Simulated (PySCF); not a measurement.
Gas-phase reaction: ZnCl₂ + 2 Br₂ → ZnBr₂ + 2 BrCl

Computed with PySCF and rigid-rotor harmonic-oscillator thermochemistry at 1 bar. † marks an energy on the PBE0/def2-TZVP geometry and frequencies. MP2 freezes the core. All species are closed-shell singlets. B3LYP is the form with VWN-RPA correlation. Br, Zn: all electrons, no relativistic terms. MP2 isn't extrapolated to the basis-set limit.

B3LYP/def2-TZVP† gives ΔH°(298 K) = 46 kJ.

**Question.** What do M06-2X/def2-TZVP†, MP2/def2-TZVPP†, LDA/def2-TZVP† give?

**Answer.** M06-2X/def2-TZVP†: 39 kJ; MP2/def2-TZVPP†: 47 kJ; LDA/def2-TZVP†: 42 kJ. For scale, ΔH°(298 K) is 46 kJ at this level, 43 kJ at ωB97M-V/def2-TZVP†, and runs from 34 to 51 kJ over the 19 levels computed.
